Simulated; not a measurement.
**CuSn2 (built on the sites of a database entry of Zr2Cu): phonons and vibrational spectra**

Aim: the phonons of CuSn2 (built on the sites of a database entry of Zr2Cu) at a cell relaxed beforehand at this level. After the zone centre comes a 2×2×2 q mesh on a 16×16×16 k mesh.

Calculated with an electronic-structure code; DFT PBEsol, scalar-relativistic, plane waves, PAW.

The structure was built from a prototype and need not be the compound's stable phase.

### 1. The starting structure

Symmetry: I4/mmm, No. 139, tetragonal system. Conventional cell: a = 3.143 Å, b = 3.143 Å, c = 12.683 Å, α = 90.00°, β = 90.00°, γ = 90.00°. Nearest to Sn lie 4 Cu at 2.84 Å and 4 Sn at 3.14 Å. Nearest to Cu lie 8 Sn at 2.84 Å and 4 Cu at 3.14 Å. Farther neighbours are not listed.

### 2. Linear response at the zone centre

The cell comes from relaxations at this level that are not shown. The zone centre comes first: it holds the modes that light can see, as far as symmetry allows. No field response is asked, since the mesh shows no gap.

File input.yaml:

```yaml
crystal:
  lattice:
    - [-1.5714583675, 1.5714583675, 6.341300319]
    - [1.5714583675, -1.5714583675, 6.341300319]
    - [1.5714583675, 1.5714583675, -6.341300319]
  atoms:
    - { symbol: Sn, position: [0.3611679159, 0.3611679159, 0.0] }
    - { symbol: Sn, position: [0.6388320841, 0.6388320841, 0.0] }
    - { symbol: Cu, position: [0.0, 0.0, 0.0] }
kpoints:
  mp_grid: { grid: [16, 16, 16] }
hamiltonian:
  xc: pbesol
scf:
  occupations: { method: methfessel_paxton, width: 0.15 }
output:
  eigenvalues: true
phonons:
  method: dfpt
```

On the command line:

```sh
$ dft run input.yaml --threads 8 --pin off --max-ram 14336MiB --backend cpu --events-out ev --progress --plain --runs-dir out
```

Numbers of over 12 decimals in the logs are rounded to 6 here.

Log:

```text
zone centre: on kpoints.mp_grid the ground state, and the responses unless they are solved on pairs of k-points, stand on 621 of the mesh's 4096 k-points, reduced under 4 symmetry operations, with k and −k counted as one. Each operation leaves every solved displacement unchanged or reverses it
Engine: dft, aarch64-unknown-linux-gnu
Pseudopotentials: kind: paw
Pseudopotential: Sn, paw, valence charge 14, recommended cutoff 420 eV (normal), Sn.paw
Pseudopotential: Cu, paw, valence charge 19, recommended cutoff 420 eV (normal), Cu.paw
Functional definition: PBEsol
  exchange = pbesol_x
  correlation = pbesol_c
Crystal: 3 atoms, lattice volume = 62.639 Å³
Basis set: ecut = 420 eV, 1241 PW (Γ), exchange–correlation on 90×90×90 points (8 copies of the dense FFT grid, shifted against one another)
Bands: 29, of which v1, the nominal top of the filled ones, is band 24 counted from 1 (23 counted from 0)
Symmetry: 16 space group operations
k-points: 621 of 4096 (irreducible under 4 space group operations, time reversal used)
Non-local potential: Sn, projectors of the file, l = 0: 2, l = 1: 2, l = 2: 2, l = 3: 2
Non-local potential: Cu, projectors of the file, l = 0: 3, l = 1: 2, l = 2: 3, l = 3: 1
PAW form: soft (Blöchl's): semilocal exchange-correlation on the pseudo side does not see the compensation charge
PAW frozen core: Sn, regenerated for the run's functional, and the local potential with it (the file was generated under x = pbe(κ = 0.804, μ = 0.219515), c = pbe(β = 0.066725))
PAW frozen core: Cu, regenerated for the run's functional, and the local potential with it (the file was generated under x = pbe(κ = 0.804, μ = 0.219515), c = pbe(β = 0.066725))
PAW one-centre angular grid: Sn, 590 points (default); XC on 64 Gauss nodes
PAW one-centre angular grid: Cu, 590 points (default); XC on 64 Gauss nodes
Initial density: superposition of atomic densities (neutral atoms: chi_scale 0, normalization atom), corrected by the library's trained network
Initial wavefunctions: pseudopotential atomic-orbital guess
Functional: x = pbesol(κ = 0.804, μ = 0.123457), c = pbesol(β = 0.046)
SCF iter   1: F=—  HF=-18488.099699 eV  |F-HF|=—  |Δ(HF+E_count)|=         —  Δρ=1.10e-2  dr2=5.34e-2  ethr=1.77e-3  ⟨swp⟩=6.0  Hψ=75002  notcnv=0
preconditioner: auto → Kerker (q_TF=auto, 2.601 Å⁻¹)  [metal: Δε(μ)=0.001 eV  Ē_g=16.965 eV  σ=0.150 eV  W_gap=0.01  n_scr=20 (ndim 8)  ℏωp=29.3 eV  f_vac=0.000  D(μ)=1.18/eV (n_scr^D=2)]
SCF iter   2: F=—  HF=-18488.090907 eV  |F-HF|=—  |Δ(HF+E_count)|=   8.79e-3  S|Δr|=    0.00e0  Δρ=1.50e-3  dr2=2.21e-3  ethr=1.14e-4  ⟨swp⟩=2.0  Hψ=27623  notcnv=0
SCF iter   3: F=—  HF=-18488.090267 eV  |F-HF|=—  |Δ(HF+E_count)|=   6.40e-4  S|Δr|=    0.00e0  Δρ=1.34e-3  dr2=1.77e-3  ethr=4.69e-6  ⟨swp⟩=2.6  Hψ=29491  notcnv=0
SCF iter   4: F=—  HF=-18488.089946 eV  |F-HF|=—  |Δ(HF+E_count)|=   3.21e-4  S|Δr|=    0.00e0  Δρ=2.21e-4  dr2=1.63e-4  ethr=3.77e-6  ⟨swp⟩=1.3  Hψ=17698  notcnv=0
SCF iter   5: F=—  HF=-18488.089945 eV  |F-HF|=—  |Δ(HF+E_count)|=   1.37e-6  S|Δr|=    0.00e0  Δρ=8.54e-5  dr2=2.58e-5  ethr=3.47e-7  ⟨swp⟩=2.0  Hψ=20731  notcnv=0
SCF iter   6: F=—  HF=-18488.089931 eV  |F-HF|=—  |Δ(HF+E_count)|=   1.37e-5  S|Δr|=    0.00e0  Δρ=2.98e-5  dr2=1.97e-6  ethr=5.49e-8  ⟨swp⟩=2.0  Hψ=19943  notcnv=0
SCF iter   7: F=—  HF=-18488.089926 eV  |F-HF|=—  |Δ(HF+E_count)|=   5.15e-6  S|Δr|=    0.00e0  Δρ=9.90e-6  dr2=4.69e-8  ethr=4.20e-9  ⟨swp⟩=2.0  Hψ=22042  notcnv=0
SCF iter   8: F=—  HF=-18488.089926 eV  |F-HF|=—  |Δ(HF+E_count)|=   5.55e-9  S|Δr|=    0.00e0  Δρ=2.32e-6  dr2=3.71e-9  ethr=9.97e-11  ⟨swp⟩=2.2  Hψ=28532  notcnv=0
SCF iter   9: F=—  HF=-18488.089926 eV  |F-HF|=—  |Δ(HF+E_count)|=  3.64e-10  S|Δr|=    0.00e0  Δρ=3.86e-7  dr2=1.73e-10  ethr=7.88e-12  ⟨swp⟩=2.3  Hψ=24151  notcnv=0
SCF iter  10: F=—  HF=-18488.089926 eV  |F-HF|=—  |Δ(HF+E_count)|=  4.00e-11  S|Δr|=    0.00e0  Δρ=1.22e-7  dr2=1.23e-11  ethr=1.00e-12  ⟨swp⟩=2.3  Hψ=26646  notcnv=0
SCF iter  11: F=-18488.089926 eV  HF=-18488.089926 eV  |F-HF|=7.28e-12  |Δ(HF+E_count)|=  3.64e-12  S|Δr|=    0.00e0  Δρ=4.35e-8  dr2=1.05e-12  ethr=1.00e-12  ⟨swp⟩=9.1  Hψ=92108  notcnv=0
SCF 1 converged in 11 iterations: F = -18488.089926 eV  dr2 = 1.05e-12
  greatest PAW one-centre occupation: 1.000 electrons in one spin orbital (limit 2), on the Cu atom at site 2 (counted from 0), in its partial waves of l = 0
DFPT response loops at Γ: preconditioner auto → Kerker (q_TF=auto, 2.601 Å⁻¹) (partly filled bands, converged f_vac=0.000); β = 1.00, the filter's whole step (`scf.mixing.beta` (0.50) is not read by the response loops under this deck's `scf.mixing.preconditioner`; to damp them name `kerker` or `kerker_dos`, under which they read `scf.mixing.beta`, and type it under 1.00, their step now; both keys bind the ground state too); Broyden in place of MSR1
SCF converged after 11 iterations
Stability not checked: this state was not tested for a lower state beside it, because cold or Methfessel-Paxton smearing, or corrected tetrahedra, fill the levels in a way that the test cannot read (fill_not_monotonic; see scf.lower_state_search)
Free energy (F): -18488.089926 eV
Harris-Foulkes:  -18488.089926 eV  (|F-HF|=7.28e-12)
Internal energy: -18488.090279 eV  (E = F + TS)
E sigma→0 (E₀):  -18488.090014 eV
Entropy (-TS):   0.000353 eV (0.118 meV/atom)
Fermi energy:    12.673911 eV
--- Per-component energies (eV) ---
  E_band       = -554.468080
  E_kinetic    = 675.152305
  E_local      = -7107.204614  (includes V_loc(G=0)·N_el)
  E_nonlocal   = 333.848009
  E_hartree    = 3508.170939
  E_xc         = -848.294992
  E_vxc        = -310.051665  (∫ρ·V_xc dr)
  E_paw        = -9758.355218  (= ΣΔE_a)
  E_vpaw       = -1162.554221  (= ΣTr[D̂ρ^β])
  E_aug_tail   = 0.000247  (compensation charges beyond the density's cutoff)
  E_ewald      = -5292.182837
  E_core_change = 0.775882  (= ΣΔE_core)
  E_smearing   = 0.000353  (= −TS)
  E_closure    = -0.000000  (closes the sum)
  Σ components = -18488.089926   (vs F -18488.089926, Δ=0.00e0)
--- Band table (eV; the first three rows and the last of 621) ---
  k-point 0: bands = [... 20 lower, 9.5382, 9.7162, 15.9413, 17.2192, 17.2192, 17.8669, 17.8669, 19.4967, ... 1 higher]
  k-point 1: bands = [... 20 lower, 9.5470, 9.6902, 15.8148, 16.5018, 16.5793, 17.0331, 17.4037, 19.7525, ... 1 higher]
  k-point 2: bands = [... 20 lower, 9.5718, 9.6150, 15.0889, 15.2961, 15.3442, 15.6631, 17.2165, 20.0888, ... 1 higher]
  k-point 620: bands = [... 20 lower, 9.7162, 10.5171, 11.5891, 16.3654, 16.3654, 19.6194, 19.6194, 20.4922, ... 1 higher]
--- Phonons (Γ-DFPT): 4 representative perturbations + reference, on 621 of 4096 k-points (Σ response iterations 15) ---
  k mesh reduced under 4 symmetry operations, with k and −k counted as one. Each operation leaves every solved displacement unchanged or reverses it
  ASR residual: 1.607e-4 → 0.000e0 eV/Å²; symmetrization residual: 6.963e-5 eV/Å²
  ASR residual per site (eV/Å²): 6.26e-5 6.26e-5 1.61e-4
  Γ frequencies (cm⁻¹): 0.00 0.00 0.00 37.73 37.73 93.34 93.34 111.73 134.52
  non-analytic LO–TO correction: not included (Born effective charges unavailable; polar crystals: no LO–TO splitting at Γ)
```

Run time: 2 min. Hardware: 8 threads of Arm Neoverse V2, shared host; peak memory 3.7 GiB.

This step gave:

```yaml
volume_per_atom: 20.88 Å³
gap_on_the_k_mesh: 0 eV
sum_rule_residual_before_enforcement: 1.61e-4 eV/Å²
point_group: 4/mmm
highest_optical_mode_at_the_zone_centre_no_lo_to_term: 134.5 cm⁻¹
lowest_optical_zone_centre_mode: 37.73 cm⁻¹
```

Patterns of degenerate modes are one choice out of their space. The modes at Γ (shares of kinetic energy by element, %):

| mode | frequency (cm⁻¹) | symmetry | Sn % | Cu % |
| --- | --- | --- | --- | --- |
| 1 | 0.0 | acoustic | 79 | 21 |
| 2 | 0.0 | acoustic | 79 | 21 |
| 3 | 0.0 | acoustic | 79 | 21 |
| 4 | 37.7 | Eg | 100 | 0 |
| 5 | 37.7 | Eg | 100 | 0 |
| 6 | 93.3 | Eu | 21 | 79 |
| 7 | 93.3 | Eu | 21 | 79 |
| 8 | 111.7 | A1g | 100 | 0 |
| 9 | 134.5 | A2u | 21 | 79 |

Displacements in mode 4 (37.7 cm⁻¹), the largest set to 1:
```
Sn1  0.00  1.00  0.00
Sn2  0.00 -1.00  0.00
Cu3  0.00  0.00  0.00
```

Displacements in mode 9 (134.5 cm⁻¹), the largest set to 1:
```
Sn1  0.00  0.00 -0.27
Sn2  0.00  0.00 -0.27
Cu3  0.00  0.00  1.00
```

Before it was imposed, the acoustic sum rule was missed by 1.6e-4 eV/Å². Small misses are needed for a sound result but don't prove that mesh and cutoff are converged. The lowest optical mode is real, 37.7 cm⁻¹.

(Continued in part 2 of 2.)

[Logs are printed without paths, hosts, clocks, repeated set-up lines and the standing remarks that a program may print on its own settings, such as how far it seeks lower states.]

[Hosts, paths, dates, database ids (printed as entryN), source tags and the programs' standing remarks are cut or masked in the printed files.]
